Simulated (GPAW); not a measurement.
# Work function of 1T-CdClI monolayer at several levels, part 2 of 2

Aim: the work function of both faces of 1T-CdClI monolayer, and its spread over functionals and bases. Where a layer proves gapped, the work function hangs on where the smearing puts the Fermi level, and the band edges take its place.

GPAW 26.7.0; GPAW, PAW setups; layer in a repeated cell with vacuum, relaxation of atoms and in-plane cell (the session's first sound run).

So far, upper work function (eV): step 3 (the slab's potential, PBE, GPAW) 5.29; step 5 (RPBE) 5.09; step 6 (revPBE) 5.08; step 7 (GPAW, PAW setups) 5.50; step 8 (LDA) 5.64.

## (9) Real-space grid: mode = "fd"

A real-space grid is a second complete basis, so it checks the plane-wave result.

Contents of run.py:

```python
import json
import numpy as np
from ase import Atoms
from gpaw import GPAW

slab = Atoms(
    ['I', 'Cd', 'Cl'],
    positions=[
        [2.06808, 1.19400, 7.00000],
        [-0.00000, 0.00000, 8.78542],
        [0.00000, 2.38801, 10.12952]],
    cell=[[4.13616, -0.0, 0.0], [-2.06808, 3.58201, 0.0], [0.0, 0.0, 17.1295]],
    pbc=[True, True, False])

slab.calc = GPAW(mode='fd', h=0.18, xc='PBE', kpts={'size': (9, 9, 1), 'gamma': True},
                 occupations={'name': 'fermi-dirac', 'width': 0.05}, nbands='160%',
                 convergence={'density': 1e-05}, maxiter=200,
                 poissonsolver={'dipolelayer': 'xy'},
                 symmetry={'tolerance': 1e-3}, txt='slab.txt')
result = {}
energy = slab.get_potential_energy()
fermi = slab.calc.get_fermi_level()
v = slab.calc.get_electrostatic_potential().mean((0, 1)) - fermi
n = slab.calc.get_pseudo_density().mean((0, 1))
L = slab.cell[2, 2]
z = np.arange(len(v)) * L / len(v)
low, high = slab.positions[:, 2].min(), slab.positions[:, 2].max()
below, above = np.interp([low - 4.8, high + 4.8], z, v)
slopes = [np.interp(x, z, np.gradient(v, z)) for x in (low - 4.8, high + 4.8)]
eps = np.array([[slab.calc.get_eigenvalues(k, s) for k in range(len(slab.calc.get_ibz_k_points()))]
                for s in range(slab.calc.get_number_of_spins())]) - fermi
top, bottom = eps[eps < 0].max(), eps[eps > 0].min()
dipole = slab.get_dipole_moment()[2]
print(f'energy {energy:.4f} eV, Fermi level {fermi:.4f} eV, dipole {dipole:.5f} e A')
print(f'potential 4.8 A off the faces, from the Fermi level: lower {below:.4f} eV, upper {above:.4f} eV')
print(f'slope of the potential there: lower {slopes[0]:.5f}, upper {slopes[1]:.5f} eV/A')
print(f'nearest levels on the mesh: {top:.4f} and {bottom:.4f} eV')
print('magnetic moment', round(slab.get_magnetic_moment(), 3))
result.update(energy=energy, fermi=fermi, dipole=dipole, below=below, above=above, slopes=slopes, edges=[top, bottom],
              z=z.tolist(), v=v.tolist(), n=n.tolist(), positions=slab.positions.tolist(),
              forces=slab.get_forces(apply_constraint=False).tolist(), moments=slab.get_magnetic_moments().tolist())
json.dump(result, open('result.json', 'w'))
```

On the command line:

```
$ OMP_NUM_THREADS=1 OPENBLAS_NUM_THREADS=1 python run.py
```

Elapsed: 58 s, on 1 thread of AMD EPYC 7B13 (Zen 3), shared host; peak memory 0.44 GiB.

Numbers from this step:

| Quantity | Value |
| --- | --- |
| dipole along the normal | -0.03973 e·Å |
| levels nearest the Fermi level on the mesh | -1.309, 1.118 eV from the Fermi level |
| upper work function | 5.337 eV |
| lower work function | 4.851 eV |
| upper ionisation energy | 6.646 eV |

The highest filled level lies 1.31 eV under the Fermi level, so the ionisation energy from the upper face is 5.337 + 1.31 = 6.646 eV, against 6.647 eV in the base run.

## (10) Atomic orbitals: mode = "lcao"

Atom-centred orbitals end a few angstrom from the surface, which tests how much the density's tail matters.

run.py, as its differences from that of step 9:

```diff
@@ -14,4 +14,4 @@
 
-slab.calc = GPAW(mode='fd', h=0.18, xc='PBE', kpts={'size': (9, 9, 1), 'gamma': True},
-                 occupations={'name': 'fermi-dirac', 'width': 0.05}, nbands='160%',
+slab.calc = GPAW(mode='lcao', basis='dzp', h=0.18, xc='PBE', kpts={'size': (9, 9, 1), 'gamma': True},
+                 occupations={'name': 'fermi-dirac', 'width': 0.05}, nbands='120%',
                  convergence={'density': 1e-05}, maxiter=200,
```

It took 31 s on 1 thread; peak memory 0.27 GiB.

Numbers from this step:

* dipole along the normal: -0.06258 e·Å
* levels nearest the Fermi level on the mesh: -1.633, 0.9878 eV from the Fermi level
* upper work function: 5.144 eV
* lower work function: 4.379 eV
* upper ionisation energy: 6.777 eV

Electrostatic potential energy of an electron (without an applied field's), less the Fermi level, planar mean against z:

z (Å), electrostatic potential energy of an electron (without an applied field's), less the Fermi level, planar mean (eV) and a bar from the least value:
```
      0.0        4.8 #############################
      0.5        4.4 #############################
      1.0        4.4 #############################
      1.5        4.4 #############################
      2.0        4.4 #############################
      2.5        4.4 #############################
      3.0        4.4 #############################
      3.5        4.4 #############################
      4.0        4.4 #############################
      4.5        4.4 #############################
      5.0        4.3 #############################
      5.5        3.9 ############################
      6.0        1.8 #########################
      6.5       -5.8 ##############
      7.0      -15.0 
      7.5       -7.1 ############
      8.0       -2.5 ###################
      8.5       -8.0 ##########
      9.0       -9.1 #########
      9.5       -4.0 ################
     10.0       -9.7 ########
     10.5       -3.3 #################
     11.0        3.4 ###########################
     11.5        4.9 ##############################
     12.0        5.1 ##############################
     12.5        5.1 ##############################
     13.0        5.1 ##############################
     13.5        5.1 ##############################
     14.0        5.1 ##############################
     14.5        5.1 ##############################
     15.0        5.1 ##############################
     15.5        5.1 ##############################
     16.0        5.1 ##############################
     16.5        5.1 ##############################
     17.0        5.1 ##############################
```

The highest filled level lies 1.63 eV under the Fermi level, so the ionisation energy from the upper face is 5.144 + 1.63 = 6.777 eV, against 6.647 eV in the base run.

## (11) The ladder

Times are for 1 thread of AMD EPYC 7B13 (Zen 3), shared host. The runs compared:

```tsv
no.	run	upper ionisation energy (eV)	time	memory (GiB)
1	pw	6.647	12 s	0.21
2	vdW DF2	6.961	21 s	0.37
3	RPBE	6.575	13 s	0.21
4	revPBE	6.566	13 s	0.21
5	optPBE vdW	6.842	21 s	0.37
6	LDA	6.863	11 s	0.2
7	fd	6.646	58 s	0.44
8	lcao	6.777	31 s	0.27
```

## (12) Side by side

Results and costs are gathered.

This step: comparison of work functions, dipole and cost (GPAW 26.7.0).

Ladder, by row:

```tsv
step	code	work function, upper (eV)	work function, lower (eV)	dipole (e Å)	wall time (s)	peak memory (GiB)	threads
pw	GPAW	5.292	4.805	-0.03977	12.22	0.21	1
vdW-DF2	GPAW	5.755	5.249	-0.04138	21.34	0.37	1
RPBE	GPAW	5.086	4.609	-0.03896	12.95	0.21	1
revPBE	GPAW	5.084	4.609	-0.03883	12.61	0.21	1
optPBE-vdW	GPAW	5.498	5.023	-0.03882	21.09	0.37	1
LDA	GPAW	5.636	5.136	-0.04086	11.42	0.2	1
fd	GPAW	5.337	4.851	-0.03973	57.99	0.44	1
lcao	GPAW	5.144	4.379	-0.06258	30.7	0.27	1
```

## (13) Summary of results

```json
{
 "work function, upper and lower face (Fermi level placed in the gap by the smearing)": "5.292 and 4.805 eV",
 "ionisation energy from the upper face (highest filled level on the mesh)": "6.65 eV",
 "electron affinity from the upper face (lowest empty Kohn-Sham level on the mesh)": "4.22 eV",
 "dipole along the normal": "-0.0398 e Å"
}
```

What this shows: With plane waves and PBE the ionisation energy from the upper face is 6.65 eV and the Kohn-Sham electron affinity 4.22 eV. The two faces differ by 0.49 eV, the step that the slab's dipole makes (e p/(ε0 A) gives 0.49 eV), so the dipole layer is needed. The levels nearest the Fermi level on the mesh lie 2.42 eV apart, so the slab is gapped there: the smearing puts the Fermi level inside the gap, and from either face the ionisation energy is the work function plus 1.4 eV. Both are Kohn-Sham levels on the mesh, and semilocal gaps are too small, so the affinity tends to come out too large and the ionisation energy too small. Work functions of a gapped slab move with the place of the Fermi level in the gap; over the runs without a planted fault the highest filled level on the mesh lies 6.57 (revPBE) to 6.96 eV (vdW-DF2) under the upper vacuum level. With elements this heavy, spin-orbit coupling can move band edges by tenths of an eV. The relaxation of atoms and cell ran in a fully periodic cell without the dipole layer, so the atoms of this polar layer felt a small spurious field. The layer's cell and atoms come from the relaxation; spin-orbit coupling and temperature are left out.

[Logs are printed without paths, hosts, clocks, repeated set-up lines and the standing remarks that a program may print on its own settings, such as how far it seeks lower states.]

[Hosts, paths, dates, database ids (printed as entryN), source tags and the programs' standing remarks are cut or masked in the printed files.]
